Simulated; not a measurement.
**Sn2SeO (built on the sites of a database entry of SnSe): phonons and vibrational spectra**

Aim: the phonons of Sn2SeO (built on the sites of a database entry of SnSe) at a cell relaxed beforehand at this level.

Program: an electronic-structure code. Level of theory: DFT LDA, scalar-relativistic, plane waves, PAW. Results are calculated unless marked as measured.

The structure was built from a prototype and need not be the compound's stable phase.

## Step 1: The structure

Symmetry: Amm2, No. 38, orthorhombic system. Conventional cell: a = 3.897 Å, b = 3.970 Å, c = 10.707 Å, α = 90.00°, β = 90.00°, γ = 90.00°. Nearest to Sn lie 3 Se at 2.74 to 3.28 Å and 4 O at 2.83 Å. Sn has 1 O at 2.04 Å and 4 Se at 2.79 Å nearest. Nearest to Se lie 7 Sn at 2.74 to 3.28 Å. O has 1 Sn at 2.04 Å nearest. Farther neighbours and most contacts between anions are not listed.

## Step 2: Linear response at the zone centre

The cell comes from relaxations at this level that are not shown. The zone centre is the only wavevector solved here; it holds the modes that light can see, as far as symmetry allows. No field response is asked, since the mesh shows no gap.

input.yaml reads:

```yaml
crystal:
  lattice:
    - [1.9848302533, -5.3535176757, 0.0]
    - [1.9848302533, 5.3535176757, 0.0]
    - [0.0, 0.0, 3.8965696267]
  atoms:
    - { symbol: Sn, position: [0.8859245316, 0.1140754684, 0.25] }
    - { symbol: Sn, position: [0.1467730621, 0.8532269379, 0.75] }
    - { symbol: Se, position: [0.6299681495, 0.3700318505, 0.25] }
    - { symbol: O, position: [0.3373342566, 0.6626657434, 0.75] }
kpoints:
  mp_grid: { grid: [12, 12, 12] }
hamiltonian:
  xc: lda
scf:
  occupations: { method: methfessel_paxton, width: 0.2 }
output:
  eigenvalues: true
phonons:
  method: dfpt
```

Launch:

```
> dft run input.yaml --threads 8 --pin off --max-ram 14336MiB --backend cpu --events-out ev --progress --plain --runs-dir out
```

Numbers of over 12 decimals in the logs are rounded to 6 here.

Output:

```text
zone centre: on kpoints.mp_grid the ground state, and the responses unless they are solved on pairs of k-points, stand on 301 of the mesh's 1728 k-points, reduced under 4 symmetry operations, with k and −k counted as one. Each operation leaves every solved displacement unchanged or reverses it
Engine: dft, aarch64-unknown-linux-gnu
Pseudopotentials: kind: paw
Pseudopotential: Sn, paw, valence charge 14, recommended cutoff 420 eV (normal), Sn.paw
Pseudopotential: Se, paw, valence charge 16, recommended cutoff 420 eV (normal), Se.paw
Pseudopotential: O, paw, valence charge 6, recommended cutoff 420 eV (normal), O.paw
Functional definition: SPW92
  exchange = slater_x
  correlation = pw_c
Crystal: 4 atoms, lattice volume = 82.809 Å³
Basis set: ecut = 420 eV, 1635 PW (Γ), exchange–correlation on 80×80×60 points (8 copies of the dense FFT grid, shifted against one another)
Bands: 30, of which v1, the nominal top of the filled ones, is band 25 counted from 1 (24 counted from 0)
Symmetry: 4 space group operations
k-points: 301 of 1728 (time reversal used)
Non-local potential: Sn, projectors of the file, l = 0: 2, l = 1: 2, l = 2: 2, l = 3: 2
Non-local potential: Se, projectors of the file, l = 0: 2, l = 1: 2, l = 2: 3, l = 3: 1
Non-local potential: O, projectors of the file, l = 0: 2, l = 1: 2, l = 2: 1
PAW form: soft (Blöchl's): semilocal exchange-correlation on the pseudo side does not see the compensation charge
PAW frozen core: Sn, regenerated for the run's functional, and the local potential with it (the file was generated under x = pbe(κ = 0.804, μ = 0.219515), c = pbe(β = 0.066725))
PAW frozen core: Se, regenerated for the run's functional, and the local potential with it (the file was generated under x = pbe(κ = 0.804, μ = 0.219515), c = pbe(β = 0.066725))
PAW frozen core: O, regenerated for the run's functional, and the local potential with it (the file was generated under x = pbe(κ = 0.804, μ = 0.219515), c = pbe(β = 0.066725))
PAW one-centre angular grid: Sn, 590 points (default); XC on 64 Gauss nodes
PAW one-centre angular grid: Se, 590 points (default); XC on 64 Gauss nodes
PAW one-centre angular grid: O, 110 points (default); XC on 64 Gauss nodes
Initial density: superposition of atomic densities (neutral atoms: chi_scale 0, normalization atom), corrected by the library's trained network
Initial wavefunctions: pseudopotential atomic-orbital guess
Functional: x = slater, c = lda
SCF iter   1: F=—  HF=-17697.152764 eV  |F-HF|=—  |Δ(HF+E_count)|=         —  Δρ=1.52e-2  dr2=2.01e-1  ethr=1.77e-3  ⟨swp⟩=6.3  Hψ=39427  notcnv=0
preconditioner: auto → Kerker (q_TF=auto, 2.508 Å⁻¹)  [metal: Δε(μ)=0.031 eV  Ē_g=16.939 eV  σ=0.200 eV  W_gap=0.13  n_scr=26 (ndim 8)  ℏωp=25.8 eV  f_vac=0.005  D(μ)=0.31/eV (n_scr^D=0)]
SCF iter   2: F=—  HF=-17697.121106 eV  |F-HF|=—  |Δ(HF+E_count)|=   3.17e-2  S|Δr|=    0.00e0  Δρ=6.52e-3  dr2=4.36e-2  ethr=4.02e-4  ⟨swp⟩=1.0  Hψ=11438  notcnv=0
SCF iter   3: F=—  HF=-17697.113181 eV  |F-HF|=—  |Δ(HF+E_count)|=   7.92e-3  S|Δr|=    0.00e0  Δρ=1.14e-3  dr2=1.53e-3  ethr=8.72e-5  ⟨swp⟩=2.0  Hψ=9996  notcnv=0
SCF iter   4: F=—  HF=-17697.112789 eV  |F-HF|=—  |Δ(HF+E_count)|=   3.92e-4  S|Δr|=    0.00e0  Δρ=2.80e-4  dr2=1.00e-4  ethr=3.05e-6  ⟨swp⟩=3.0  Hψ=16571  notcnv=0
SCF iter   5: F=—  HF=-17697.112733 eV  |F-HF|=—  |Δ(HF+E_count)|=   5.65e-5  S|Δr|=    0.00e0  Δρ=1.27e-4  dr2=2.45e-5  ethr=2.00e-7  ⟨swp⟩=2.0  Hψ=16379  notcnv=0
SCF iter   6: F=—  HF=-17697.112726 eV  |F-HF|=—  |Δ(HF+E_count)|=   6.94e-6  S|Δr|=    0.00e0  Δρ=5.11e-5  dr2=4.10e-6  ethr=4.90e-8  ⟨swp⟩=2.1  Hψ=16113  notcnv=0
SCF iter   7: F=—  HF=-17697.112725 eV  |F-HF|=—  |Δ(HF+E_count)|=   5.72e-7  S|Δr|=    0.00e0  Δρ=1.75e-5  dr2=4.57e-7  ethr=8.20e-9  ⟨swp⟩=2.0  Hψ=16412  notcnv=0
SCF iter   8: F=—  HF=-17697.112725 eV  |F-HF|=—  |Δ(HF+E_count)|=   1.06e-7  S|Δr|=    0.00e0  Δρ=5.65e-6  dr2=5.00e-8  ethr=9.13e-10  ⟨swp⟩=2.0  Hψ=16411  notcnv=0
SCF iter   9: F=—  HF=-17697.112725 eV  |F-HF|=—  |Δ(HF+E_count)|=   1.21e-8  S|Δr|=    0.00e0  Δρ=1.77e-6  dr2=6.62e-9  ethr=1.00e-10  ⟨swp⟩=2.0  Hψ=16396  notcnv=0
SCF iter  10: F=—  HF=-17697.112725 eV  |F-HF|=—  |Δ(HF+E_count)|=   1.47e-9  S|Δr|=    0.00e0  Δρ=6.13e-7  dr2=5.58e-10  ethr=1.32e-11  ⟨swp⟩=2.0  Hψ=15923  notcnv=0
SCF iter  11: F=—  HF=-17697.112725 eV  |F-HF|=—  |Δ(HF+E_count)|=  1.82e-10  S|Δr|=    0.00e0  Δρ=2.30e-7  dr2=9.84e-11  ethr=1.12e-12  ⟨swp⟩=2.0  Hψ=14902  notcnv=0
SCF iter  12: F=—  HF=-17697.112725 eV  |F-HF|=—  |Δ(HF+E_count)|=  2.55e-11  S|Δr|=    0.00e0  Δρ=9.15e-8  dr2=1.21e-11  ethr=1.00e-12  ⟨swp⟩=1.0  Hψ=8880  notcnv=0
SCF iter  13: F=-17697.112725 eV  HF=-17697.112725 eV  |F-HF|=0.00e0  |Δ(HF+E_count)|=  7.28e-12  S|Δr|=    0.00e0  Δρ=3.08e-8  dr2=1.24e-12  ethr=1.00e-12  ⟨swp⟩=8.4  Hψ=40997  notcnv=0
SCF 1 converged in 13 iterations: F = -17697.112725 eV  dr2 = 1.24e-12
  greatest PAW one-centre occupation: 1.000 electrons in one spin orbital (limit 2), on the Se atom at site 2 (counted from 0), in its partial waves of l = 2
DFPT response loops at Γ: preconditioner auto → Kerker (q_TF=auto, 2.508 Å⁻¹) (partly filled bands, converged f_vac=0.002); β = 1.00, the filter's whole step (`scf.mixing.beta` (0.50) is not read by the response loops under this deck's `scf.mixing.preconditioner`; to damp them name `kerker` or `kerker_dos`, under which they read `scf.mixing.beta`, and type it under 1.00, their step now; both keys bind the ground state too); Broyden in place of MSR1
SCF converged after 13 iterations
Stability not checked: this state was not tested for a lower state beside it, because cold or Methfessel-Paxton smearing, or corrected tetrahedra, fill the levels in a way that the test cannot read (fill_not_monotonic; see scf.lower_state_search)
Free energy (F): -17697.112725 eV
Harris-Foulkes:  -17697.112725 eV  (|F-HF|=0.00e0)
Internal energy: -17697.115269 eV  (E = F + TS)
E sigma→0 (E₀):  -17697.113361 eV
Entropy (-TS):   0.002544 eV (0.636 meV/atom)
Fermi energy:    10.220135 eV
--- Per-component energies (eV) ---
  E_band       = -536.079688
  E_kinetic    = 666.739439
  E_local      = -4414.705914  (includes V_loc(G=0)·N_el)
  E_nonlocal   = -595.720285
  E_hartree    = 2361.740507
  E_xc         = -936.084711
  E_vxc        = -390.980243  (∫ρ·V_xc dr)
  E_paw        = -9958.405928  (= ΣΔE_a)
  E_vpaw       = -524.895445  (= ΣTr[D̂ρ^β])
  E_aug_tail   = 0.001719  (compensation charges beyond the density's cutoff)
  E_ewald      = -4823.844175
  E_core_change = 3.164080  (= ΣΔE_core)
  E_smearing   = 0.002544  (= −TS)
  E_closure    = 0.000000  (closes the sum)
  Σ components = -17697.112725   (vs F -17697.112725, Δ=0.00e0)
--- Band table (eV; the first three rows and the last of 301) ---
  k-point 0: bands = [... 21 lower, 6.0492, 7.1378, 7.7439, 8.5230, 13.2970, 13.4132, 14.1353, 14.2510, ... 1 higher]
  k-point 1: bands = [... 21 lower, 6.1183, 7.1701, 7.7522, 8.6114, 13.3491, 13.3661, 13.8828, 14.3000, ... 1 higher]
  k-point 2: bands = [... 21 lower, 6.3994, 7.2621, 7.7763, 8.8352, 12.9119, 13.1692, 13.9565, 14.1130, ... 1 higher]
  k-point 300: bands = [... 21 lower, 7.5266, 7.5329, 8.4814, 8.9778, 11.5119, 11.8538, 12.1433, 12.5128, ... 1 higher]
--- Phonons (Γ-DFPT): 12 representative perturbations + reference, on 301 of 1728 k-points (Σ response iterations 38) ---
  k mesh reduced under 4 symmetry operations, with k and −k counted as one. Each operation leaves every solved displacement unchanged or reverses it
  ASR residual: 1.354e-5 → 0.000e0 eV/Å²; symmetrization residual: 3.585e-6 eV/Å²
  ASR residual per site (eV/Å²): 9.76e-6 1.10e-5 5.61e-6 1.35e-5
  Γ frequencies (cm⁻¹): -177.91 -169.21 0.00 0.00 0.00 98.92 99.19 100.14 134.44 149.66 153.20 474.78
  non-analytic LO–TO correction: not included (Born effective charges unavailable; polar crystals: no LO–TO splitting at Γ)
```

Run time: 4.6 min. Hardware: 8 threads of Arm Neoverse N1, shared host; peak memory 2.8 GiB; 33 min of CPU time.

The column dr2 measures how far the density is from self-consistency, as an energy; F and HF (Harris–Foulkes) agree once it is small.

Numbers from this step:

```yaml
volume_per_atom: 20.70 Å³
gap_on_the_k_mesh: 0 eV
sum_rule_residual_before_enforcement: 1.35e-5 eV/Å²
point_group: mm2
highest_optical_mode_at_the_zone_centre_no_lo_to_term: 474.8 cm⁻¹
lowest_optical_zone_centre_mode: -177.9 cm⁻¹
```

Patterns of degenerate modes are one choice out of their space. The modes at Γ (shares of kinetic energy by element, %) (negative means imaginary):

```
mode  frequency (cm⁻¹)  symmetry  Sn %  Se %  O %
   1            -177.9        B1    30     4   66
   2            -169.2        B2    31     3   66
   3               0.0  acoustic    71    24    5
   4               0.0  acoustic    71    24    5
   5               0.0  acoustic    71    24    5
   6              98.9        B1    55    16   28
   7              99.2        A1    50    46    4
   8             100.1        B2    73     2   25
   9             134.4        A1    68    30    2
  10             149.7        B1    43    56    0
  11             153.2        B2    24    71    4
  12             474.8        A1    10     0   89
```

Displacements in mode 1 (-177.9 cm⁻¹), the largest set to 1:
```
Sn1  0.00  0.00 -0.24
Sn2  0.00  0.00  0.04
Se3  0.00  0.00  0.11
O4   0.00  0.00  1.00
```

Displacements in mode 2 (-169.2 cm⁻¹), the largest set to 1:
```
Sn1 -0.25  0.00  0.00
Sn2  0.05  0.00  0.00
Se3  0.10  0.00  0.00
O4   1.00  0.00  0.00
```

Before it was imposed, the acoustic sum rule was missed by 1.4e-5 eV/Å². Small misses are needed for a sound result but don't prove that mesh and cutoff are converged. The lowest optical mode is imaginary, 177.9i cm⁻¹, so the energy falls along it.

## Step 3: Isotope substitution, element O, natural mass 15.999 amu

An isotope changes the mass and not the force constants, so no new electronic calculation is needed; the shifts show which modes move this element.

The same force constants with the mass of O changed from 15.999 to 17.999 u (phonopy, no LO-TO term). Both lists are sorted by frequency; levels can cross, so a row need not hold one and the same mode. Modes under 3 cm⁻¹ are left out. Isotope shifts, by row:

```
    q  rank  natural mass (cm⁻¹)  changed mass (cm⁻¹)
0 0 0     1               -177.9               -171.2
0 0 0     2               -169.2               -162.8
0 0 0     6                98.92                97.25
0 0 0     7                99.19                98.67
0 0 0     8                100.1                98.93
0 0 0     9                134.4                134.3
0 0 0    10                149.7                149.6
0 0 0    11                153.2                152.8
0 0 0    12                474.8                450.6
```

A mode of this element alone would shift by -5.72 %. The highest zone-centre frequency without the field goes from 474.8 to 450.6 cm⁻¹ (-5.1 %).

## Step 4: Another isotope, element Se, natural mass 78.971 amu

The same for Se, from 78.97 to 81.92 u.

A mode of this element alone would shift by -1.81 %. The highest zone-centre frequency without the field goes from 474.8 to 474.8 cm⁻¹ (-0.0 %).

## Step 5: Isotope substitution, element Sn, natural mass 118.71 amu

The same for Sn, from 118.71 to 123.91 u.

The same force constants with the mass of Sn changed from 118.710 to 123.905 u (phonopy, no LO-TO term). Both lists are sorted by frequency; levels can cross, so a row need not hold one and the same mode. Modes under 3 cm⁻¹ are left out. Isotope shifts, by row:

```
    q  rank  natural mass (cm⁻¹)  changed mass (cm⁻¹)
0 0 0     1               -177.9               -176.8
0 0 0     2               -169.2               -168.1
0 0 0     6                98.92                97.74
0 0 0     7                99.19                98.11
0 0 0     8                100.1                98.57
0 0 0     9                134.4                132.5
0 0 0    10                149.7                148.3
0 0 0    11                153.2                152.4
0 0 0    12                474.8                473.8
```

A mode of this element alone would shift by -2.12 %. The highest zone-centre frequency without the field goes from 474.8 to 473.8 cm⁻¹ (-0.2 %).

## Step 6: Outcome

| Item | Value |
| --- | --- |
| space group (within 0.01 Å) | Amm2 |
| volume per atom | 20.7 Å³ |
| electronic character | no gap on this mesh |
| highest optical mode at the zone centre (no LO-TO term) | 475 cm⁻¹ |
| lowest optical zone-centre mode | -178 cm⁻¹ |
| imaginary modes at Γ (the only wavevector solved) | yes |

**Reading.** A zone-centre mode is imaginary (177.9i cm⁻¹), so this structure is not a minimum of the energy. The optical modes at Γ span -178 to 475 cm⁻¹ (negative means imaginary). No dispersion was computed. The highest mode in this list at Γ, 474.8 cm⁻¹, is mostly motion of O (89 % of the kinetic energy). With no gap, or one that is small against the smearing, the frequencies hang on the k mesh and the smearing, most of all near Kohn anomalies. Spin-orbit coupling is left out, which can matter for the heavy elements here. The starting cell was built on a prototype and not taken from a measurement, so the phase need not exist. These are harmonic frequencies at zero temperature: anharmonic shifts, linewidths and thermal expansion are left out.

[Logs are printed without paths, hosts, clocks, repeated set-up lines and the standing remarks that a program may print on its own settings, such as how far it seeks lower states.]

[Hosts, paths, dates, database ids (printed as entryN), source tags and the programs' standing remarks are cut or masked in the printed files.]
